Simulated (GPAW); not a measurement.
# Core-hole calculation of the N K edge in rock-salt (TiN)₁₋ₓ(ZrN)ₓ at x = 0.875

What does the N K edge look like in rock-salt (TiN)₁₋ₓ(ZrN)ₓ at x = 0.875?

Main program and level: GPAW 26.7.0; X-ray absorption from dipole matrix elements to empty bands, plane-wave PAW PBE.

## 1. The starting structure

The cell holds 16 atoms: 7 Zr, 8 N and 1 Ti. Its edges and angles: a = 6.415 Å, b = 6.415 Å, c = 6.415 Å, α = 60.0°, β = 60.0°, γ = 60.0°. 16-atom rock-salt cell, 7 of 8 Ti sites taken by Zr at random, lattice constants typed for the ends and interpolated (Vegard).

## 2. Relaxation

Bond lengths around the absorber set the edge shape, so the atoms are relaxed before any spectrum.

relax.py reads:

```python
import numpy as np
from ase import Atoms
from ase.parallel import parprint, paropen
from gpaw import GPAW, PW, FermiDirac, Mixer, MixerDif, setup_paths
from ase.optimize import BFGS

atoms = Atoms('ZrNZrNTiNZrNZrNZrNZrNZrN',
    cell=[[0, 4.53575, 4.53575],
     [4.53575, 0, 4.53575],
     [4.53575, 4.53575, 0]],
    scaled_positions=[[0.997274, 0.000622, 0.997747],
     [0.750728, 0.25007, 0.251934],
     [0.001376, 0.998841, 0.497167],
     [0.748589, 0.252662, 0.751726],
     [0.000947, 0.502846, 0.003165],
     [0.747655, 0.749678, 0.253564],
     [0.001775, 0.499288, 0.499051],
     [0.74904, 0.749111, 0.750412],
     [0.503612, 0.001331, 0.999183],
     [0.248468, 0.248884, 0.252129],
     [0.501825, 0.002512, 0.501239],
     [0.252635, 0.251916, 0.750245],
     [0.502965, 0.501725, 0.999246],
     [0.245561, 0.747207, 0.249978],
     [0.499117, 0.499951, 0.500128],
     [0.251209, 0.753564, 0.75021]],
    pbc=True)
atoms.calc = GPAW(legacy_gpaw=True, mode=PW(500, force_complex_dtype=True), xc='PBE', setups={},
    kpts={'size': (4, 4, 4), 'gamma': True}, occupations=FermiDirac(0.08),
    charge=0, mixer=Mixer(0.1, 5, 50), maxiter=150,
    convergence={'density': 0.0001, 'eigenstates': 1e-6}, txt='relax.txt')
steps = []
opt = BFGS(atoms, logfile='-')
opt.attach(lambda: steps.append([atoms.get_potential_energy(), float(np.linalg.norm(atoms.get_forces(), axis=1).max())]))
done = opt.run(fmax=0.05, steps=30)
out = dict(done=bool(done), steps=steps, frac=atoms.get_scaled_positions().tolist())
import json
with paropen('out.json', 'w') as f:
    json.dump(out, f)
```

The run is started by

```sh
> OMP_NUM_THREADS=1 mpirun -n 4 gpaw python relax.py
```

Numbers of over 12 decimals in the logs are rounded to 6 here.

Output:

```text
Input parameters:
  convergence: {density: 0.0001,
                eigenstates: 1e-06}
  kpts: {gamma: True,
         size: (4, 4, 4)}
  maxiter: 150
  mixer: {backend: pulay,
          beta: 0.1,
          method: separate,
          nmaxold: 5,
          weight: 50}
  mode: {ecut: 500.0,
         force_complex_dtype: True,
         name: pw}
  occupations: {fixmagmom: False,
                name: fermi-dirac,
[...]
Forces in eV/Ang:
[...]
14 Zr   -0.02204    0.00467   -0.01931
 15 N     0.01222   -0.00253   -0.01928
Step     Time          Energy          fmax
BFGS:    0 02:01:01     -148.824879        0.563083
BFGS:    1 02:02:24     -148.859248        0.464430
BFGS:    2 02:04:13     -148.928706        0.240906
BFGS:    3 02:05:27     -148.934071        0.183083
BFGS:    4 02:06:47     -148.940864        0.085549
BFGS:    5 02:08:01     -148.942346        0.043752
[key lines of the parts left out:]
Converged after 8 iterations.
Dipole moment: (-0.727590, -0.563780, -0.363203) |e|*Ang
Free energy:   -148.942346
Fermi level: 12.93177
```

Elapsed: 10 min, on 4 MPI ranks of Arm Neoverse V1, shared host; peak memory 0.45 GiB; 41 min of CPU time.

In 5 steps the energy fell by 116 meV (energies extrapolated to zero smearing) and the largest force to 0.044 eV/Å. Atom 16 (N; the text counts from 1, the script from 0) is among those that moved most, by 0.07 Å.

## 3. The field without a hole

The ground state comes first: it tells whether the system has a gap, which decides how the excited electron is treated.

scf.py reads:

```python
import numpy as np
from ase import Atoms
from ase.parallel import parprint, paropen
from gpaw import GPAW, PW, FermiDirac, Mixer, MixerDif, setup_paths
from gpaw.test import gen
setup_paths.insert(0, '.')
gen('N', name='nch1s', xcname='PBE', corehole=(1, 0, 0), write_xml=True)
from gpaw.mpi import world
world.barrier()

atoms = Atoms('ZrNZrNTiNZrNZrNZrNZrNZrN',
    cell=[[0, 4.53575, 4.53575],
     [4.53575, 0, 4.53575],
     [4.53575, 4.53575, 0]],
    scaled_positions=[[0.000316, 0.000314, 0.0005287],
     [0.7552612, 0.2559214, 0.2451867],
     [0.0003065, 0.0005586, 0.5004747],
     [0.7500651, 0.2502046, 0.7503234],
     [0.9999406, 0.5012908, 0.0016609],
     [0.7553662, 0.7457143, 0.2452108],
     [0.0000946, 0.5006576, 0.5001196],
     [0.7553725, 0.7455267, 0.7555732],
     [0.5000352, 0.0006187, 0.0006976],
     [0.2452765, 0.2557301, 0.2452436],
     [0.5000865, 0.0002754, 0.4996406],
     [0.2446192, 0.2555559, 0.7556935],
     [0.5000705, 0.5005263, 0.0004622],
     [0.2504597, 0.7507773, 0.250591],
     [0.5000767, 0.501047, 0.5004211],
     [0.2452096, 0.7454652, 0.7554565]],
    pbc=True)
atoms.calc = calc = GPAW(legacy_gpaw=True, mode=PW(500, force_complex_dtype=True), xc='PBE', setups={1: 'nch1s'},
    kpts={'size': (4, 4, 4), 'gamma': True}, occupations=FermiDirac(0.05),
    charge=0, mixer=Mixer(0.1, 5, 50), maxiter=150,
    convergence={'density': 0.0001, 'eigenstates': 1e-6}, txt='scf.txt')
energy = atoms.get_potential_energy() + calc.get_reference_energy()
ef = calc.get_fermi_level()
out = dict(energy=energy, fermi=ef, forces=atoms.get_forces().tolist())
parprint(f'all-electron energy {energy:.4f} eV, Fermi level {ef:.4f} eV')
ev = np.array([[calc.get_eigenvalues(k, s) for k in range(len(calc.get_ibz_k_points()))] for s in range(calc.get_number_of_spins())])
out['homo'], out['lumo'], out['counts'] = ev[ev < ef].max(), ev[ev > ef].min(), sorted(set((ev < ef).sum((0, 2)).tolist()))
out['filled'] = (ev[:, 0] < ef).sum(1).tolist()
import json
with paropen('out.json', 'w') as f:
    json.dump(out, f)
```

The run is started by

```sh
> OMP_NUM_THREADS=1 mpirun -n 4 gpaw python scf.py
```

Output:

```text
Input parameters:
  convergence: {density: 0.0001,
                eigenstates: 1e-06}
  kpts: {gamma: True,
         size: (4, 4, 4)}
  maxiter: 150
  mixer: {backend: pulay,
          beta: 0.1,
          method: separate,
          nmaxold: 5,
          weight: 50}
  mode: {ecut: 500.0,
         force_complex_dtype: True,
         name: pw}
  occupations: {fixmagmom: False,
                name: fermi-dirac,
                width: 0.05}
  setups: {1: nch1s}
  xc: PBE

Initialize ...

[... PAW data sets ...]

Reference energy: -720332.785055  # eV

Spin-paired calculation

[... convergence settings ...]
Symmetries present (total): 1
  [... symmetry matrices ...]

64 k-points: 4 x 4 x 4 Monkhorst-Pack grid + [1/8,1/8,1/8]
36 k-points in the irreducible part of the Brillouin zone
       k-points in crystal coordinates                weights
   0:     0.00000000    0.00000000    0.00000000          1/64
   1:     0.00000000    0.00000000    0.25000000          2/64
   2:     0.00000000    0.00000000    0.50000000          1/64
   3:     0.00000000    0.25000000   -0.25000000          2/64
   4:     0.00000000    0.25000000    0.00000000          2/64
   5:     0.00000000    0.25000000    0.25000000          2/64
   6:     0.00000000    0.25000000    0.50000000          2/64
   7:     0.00000000    0.50000000    0.00000000          1/64
   8:     0.00000000    0.50000000    0.25000000          2/64
   9:     0.00000000    0.50000000    0.50000000          1/64
          ...
  35:     0.50000000    0.50000000    0.50000000          1/64

Wave functions: Plane wave expansion
  Cutoff energy: 500.000 eV
  Number of coefficients (min, max): 4693, 4766
  Pulay-stress correction: 0.000000 eV/Ang^3 (de/decut=0.000000)
  Using FFTW library
  Wavefunction extrapolation:
    Improved wavefunction reuse through dual PAW basis

Occupation numbers: Fermi-Dirac:
  width: 0.0500  # eV

Eigensolver
   Davidson(niter=2)

Densities:
  Coarse grid: 35*35*35 grid
  Fine grid: 70*70*70 grid
  Total Charge: 0.000000

Density mixing:
  Method: separate
  Backend: pulay
  Linear mixing parameter: 0.1
  old densities: 5
  Width of damping distribution: 1.1
  Damping of long wavelength oscillations: 50

[... Hamiltonian set-up ...]
Number of atoms: 16
Number of atomic orbitals: 136
Number of bands in calculation: 86
Number of valence electrons: 136
Bands to converge: occupied

... initialized

Initializing position-dependent things.

Density initialized from atomic densities
Creating initial wave functions:
  86 bands from LCAO basis set

                             N
                Ti   N
                       N

                N     Zr   N
              Zr    N

                Zr    N
         Zr   N     Zr

              Zr
       Zr

Atomic positions and initial magnetic moments

Positions:
   0 Zr     0.003822    0.003831    0.002858    ( 0.0000,  0.0000,  0.0000)
   1 N      2.272901    4.537782    4.586471    ( 0.0000,  0.0000,  0.0000)
   2 Zr     2.272562    2.271418    0.003924    ( 0.0000,  0.0000,  0.0000)
   3 N      4.538145    6.805387    4.536973    ( 0.0000,  0.0000,  0.0000)
   4 Ti     2.281263    4.543014    6.809210    ( 0.0000,  0.0000,  0.0000)
   5 N      4.494589    4.538367    6.808526    ( 0.0000,  0.0000,  0.0000)
   6 Zr     4.539275    2.268847    2.271287    ( 0.0000,  0.0000,  0.0000)
[...]
13 N      4.541956    2.272641    4.541361    ( 0.0000,  0.0000,  0.0000)
  14 Zr     4.542409    4.538008    4.540847    ( 0.0000,  0.0000,  0.0000)
  15 N      6.807806    4.538771    4.493453    ( 0.0000,  0.0000,  0.0000)

Unit cell:
           periodic     x           y           z      points  spacing
  1. axis:    yes    0.000000    4.535750    4.535750    35     0.1496
  2. axis:    yes    4.535750    0.000000    4.535750    35     0.1496
  3. axis:    yes    4.535750    4.535750    0.000000    35     0.1496

  Lengths:   6.414519   6.414519   6.414519
  Angles:   60.000000  60.000000  60.000000

Effective grid spacing dv^(1/3) = 0.1633

iter:   1  -162.481482
iter:   2  -154.486227   -0.38  -0.95
iter:   3  -148.688015   -0.03  -1.08
iter:   4  -148.953450   -1.13  -1.48
iter:   5  -148.860845   -1.68  -1.52
iter:   6  -150.331595   -1.14  -1.58
iter:   7  -149.253562   -0.72  -1.51
iter:   8  -149.258776   -1.48  -1.89
iter:   9  -148.838227   -1.68  -1.84
iter:  10  -148.855579   -2.18  -2.88
iter:  11  -148.839999c  -3.44  -2.53
iter:  12  -148.839224c  -3.94  -3.05
iter:  13  -148.839081c  -4.23  -3.22
iter:  14  -148.838817c  -4.89  -3.49
iter:  15  -148.838858c  -5.66  -3.62
iter:  16  -148.838917c  -5.64  -3.77
iter:  17  -148.838837c  -5.77  -4.16c
iter:  18  -148.838877c  -6.29c -4.09c

Converged after 18 iterations.

Dipole moment: (-0.727493, -0.563323, -0.363546) |e|*Ang

Energy contributions relative to reference atoms: (reference = -720332.785055)

Kinetic:       +105.695665
Potential:     -113.134752
External:        +0.000000
XC:            -142.738108
Entropy (-ST):   -0.085089
Local:           +1.380863
SIC:             +0.000000
--------------------------
Free energy:   -148.881422
Extrapolated:  -148.838877

Showing only first 2 kpts
 Kpt  Band  Eigenvalues  Occupancy
  0    66     10.36567    2.00000
  0    67     12.50777    1.99955
  0    68     12.50787    1.99955
  0    69     12.50794    1.99955

  1    66     10.83192    2.00000
  1    67     12.89269    1.33343
  1    68     12.92192    1.05428
  1    69     12.92244    1.04915

Fermi level: 12.92735

No gap
No difference between direct/indirect transitions

Forces in eV/Ang:
  0 Zr   -0.00048   -0.01271   -0.01207
  1 N     0.00157    0.01046    0.00998
  2 Zr   -0.00034   -0.00736    0.00751
  3 N     0.02621    0.01103    0.02508
  4 Ti   -0.00173    0.00589    0.00696
  5 N    -0.03271   -0.00246   -0.01484
  6 Zr    0.00344    0.00501    0.00269
[...]
13 N    -0.02105   -0.02533   -0.02838
 14 Zr   -0.01935    0.00264   -0.01096
 15 N     0.01228   -0.00185   -0.03161
Scalar-relativistic atomic PBE calculation for N (Nitrogen, Z=7)
Core hole in 1s state (1s occupation: 2.0)
300 radial gridpoints.
|------------------------------------------------|
|------------------------------------------------|
[... the atom generator's iteration count ...]

Energy contributions:
-------------------------
Kinetic:      +54.339986
XC:            -6.566540
Potential:   -102.225710
-------------------------
Total:        -54.452265

state      eigenvalue         ekin         rmax
-----------------------------------------------
1s^2.0 :   -14.137683    22.057244        0.148
2s^2.0 :    -0.682897     2.376541        1.013
2p^3.0 :    -0.260504     1.824138        0.974
-----------------------------------------------
(units: Bohr and Hartree)

Generating PAW setup
Kinetic energy of the core from tauc = 44.141722
Cutoffs:
rc(s)=1.140
rc(p)=1.000
rc(d)=1.090
rc(vbar)=1.120
rc(comp)=1.090
rc(nct)=1.140

Kinetic energy of the core states: 44.114489
Charge: 0.0
Core electrons: 2.0
Valence electrons: 5.0
Pseudo-core charge: 0.012446
Shape function alpha=8.417
Pseudo-electron charge 5.019651
state    eigenvalue         norm
--------------------------------
2s(2) :    -0.682897     1.073459
*s    :     0.317103
2p(3) :    -0.260504     0.953429
*p    :     0.739496
*d    :     0.000000
--------------------------------

Diagonalizing with gridspacing h=0.050

state   all-electron     PAW
-------------------------------
2s:      -0.682897    -0.683965
2p:      -0.260504    -0.262602
*d:                    0.047814
*f:                    0.075943
-------------------------------
all-electron energy -720481.6239 eV, Fermi level 12.9274 eV
```

Wall time 3.1 min (4 MPI ranks); peak memory 0.43 GiB; 12 min of CPU time.

The mesh shows no gap, so the system is treated as a metal and the core electron is put at the Fermi level (neutral cell).

## 4. Cell without a hole, the energy reference

The photon energy needs a difference of total energies, so the cell and mesh of the coming hole run are first run without a hole.

Edit scf.py of step 3 so:

```diff
@@ -32,3 +32,3 @@
 atoms.calc = calc = GPAW(legacy_gpaw=True, mode=PW(500, force_complex_dtype=True), xc='PBE', setups={1: 'nch1s'},
-    kpts={'size': (4, 4, 4), 'gamma': True}, occupations=FermiDirac(0.05),
+    kpts={'size': (4, 4, 4), 'gamma': True}, occupations=FermiDirac(0.1),
     charge=0, mixer=Mixer(0.1, 5, 50), maxiter=150,
```

Output:

```text
Input parameters:
  convergence: {density: 0.0001,
                eigenstates: 1e-06}
  kpts: {gamma: True,
         size: (4, 4, 4)}
  maxiter: 150
  mixer: {backend: pulay,
          beta: 0.1,
          method: separate,
          nmaxold: 5,
          weight: 50}
  mode: {ecut: 500.0,
         force_complex_dtype: True,
         name: pw}
  occupations: {fixmagmom: False,
                name: fermi-dirac,
[...]
2s(2) :    -0.682897     1.073459
*s    :     0.317103
2p(3) :    -0.260504     0.953429
*p    :     0.739496
*d    :     0.000000
--------------------------------

Diagonalizing with gridspacing h=0.050

state   all-electron     PAW
-------------------------------
2s:      -0.682897    -0.683965
2p:      -0.260504    -0.262602
*d:                    0.047814
*f:                    0.075943
-------------------------------
all-electron energy -720481.6442 eV, Fermi level 12.9301 eV
[key lines of the parts left out:]
Converged after 17 iterations.
Dipole moment: (-0.727662, -0.564155, -0.363034) |e|*Ang
Free energy:   -148.992246
Fermi level: 12.93006
```

Wall time 3 min (4 MPI ranks); peak memory 0.44 GiB.

Reference energy: -720481.644 eV with the cores included.

(Continued in part 2 of 3.)

[Banner, clock and machine lines of the logs are left out without a mark of their own.]

[Logs are printed without paths, hosts, clocks, repeated set-up lines and the standing remarks that a program may print on its own settings, such as how far it seeks lower states.]

[Hosts, paths, dates, database ids (printed as entryN), source tags and the programs' standing remarks are cut or masked in the printed files.]

[Lists of maxima count a maximum above −3 eV only where it reaches 4 % of the highest in the window and stands out from its surroundings by 2 % of it (1.5 % where it reaches 55 %); shoulders and weaker maxima are passed over, and of the rest the first, up to two pre-edge ones and the few strongest are named.]
